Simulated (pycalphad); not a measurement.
Effect of Zn content in Mg-Cu-Zn

Computed with pycalphad from the COST 507 light-alloy database (1999), at 1 atm. The data set is of 1999 and partly superseded. Phase fractions are per mole of atoms.

One of these alloys has its liquidus at 876 K, its solidus at 714 K, and holds hcp 0.91, LAVES_C15 0.08, CUMG2 under 0.01 at 500 K. Which?
A) Mg-2.73Cu-0.37Zn (at.%)
B) Mg-2.73Cu-3Zn (at.%)
C) Mg-2.73Cu-0.56Zn (at.%)
D) Mg-2.73Cu-0.19Zn (at.%)
E) Mg-2.73Cu-1.12Zn (at.%)
F) Mg-2.73Cu-0.75Zn (at.%)

B, Mg-2.73Cu-3Zn (at.%). The others: Mg-2.73Cu-0.19Zn (at.%), liquidus 898, solidus 740; Mg-2.73Cu-0.37Zn (at.%), liquidus 897, solidus 723; Mg-2.73Cu-0.56Zn (at.%), liquidus 895, solidus 713; Mg-2.73Cu-0.75Zn (at.%), liquidus 894, solidus 713; Mg-2.73Cu-1.12Zn (at.%), liquidus 891, solidus 713

Database names, with the compositions (at.%) that they take in these runs: CUMG2: Mg 67 Cu 33; LAVES_C15: Zn 32-36 Mg 33 Cu 30-34.
